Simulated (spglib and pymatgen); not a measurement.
**CrO in C2/c**

Space group C2/c (No. 15); a = 4.110 Å, b = 4.468 Å, c = 5.450 Å, α = 90.00°, β = 91.54°, γ = 90.00°

```
atom  site  symmetry       x       y       z
----  ----  --------  ------  ------  ------
Cr      4d        -1  0.2500  0.2500  0.5000
O       4e         2  0.0000  0.0073  0.7500
```

**Question.** How many optical modes are there at Γ, of which symmetry, and which show in IR and Raman spectra?

**Answer.** Point group 2/m, 4 atoms in the primitive cell, 12 modes. Γ = Ag + 2Bg + 4Au + 5Bu. Acoustic: Au + 2Bu. IR active: 3Au + 3Bu. Raman active: Ag + 2Bg. Silent: none. (Labels as in phonopy's character tables, standard setting.)

Coordinates from mp-1283577 of the Materials Project (computed, not measured). Worked out with spglib and pymatgen to 0.01 Å.
